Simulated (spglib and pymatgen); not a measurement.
CeBrO in R-3m

Space group R-3m, hexagonal axes (No. 166); a = b = 3.9955 Å, c = 30.3699 Å, α = β = 90.00°, γ = 120.00°

```csv
atom,site,symmetry,x,y,z
Ce,6c,3m,0.0000,0.0000,0.2151
Br,6c,3m,0.0000,0.0000,0.3862
O,6c,3m,0.0000,0.0000,0.1373
```

Q: Expand the sites to the full conventional cell.

A: 18 atoms, in fractional coordinates:

```csv
atom,x,y,z
Ce,0.0000,0.0000,0.2151
Ce,0.0000,0.0000,0.7849
Ce,0.3333,0.6667,0.4516
Ce,0.3333,0.6667,0.8818
Ce,0.6667,0.3333,0.1182
Ce,0.6667,0.3333,0.5484
Br,0.0000,0.0000,0.3862
Br,0.0000,0.0000,0.6138
Br,0.3333,0.6667,0.0529
Br,0.3333,0.6667,0.2805
Br,0.6667,0.3333,0.7195
Br,0.6667,0.3333,0.9471
O,0.0000,0.0000,0.1373
O,0.0000,0.0000,0.8627
O,0.3333,0.6667,0.5294
O,0.3333,0.6667,0.8040
O,0.6667,0.3333,0.1960
O,0.6667,0.3333,0.4706
```

The structure is the DFT-relaxed one (GGA, GGA+U or r2SCAN) of Materials Project entry mp-755464. Worked out with spglib and pymatgen to 0.01 Å.
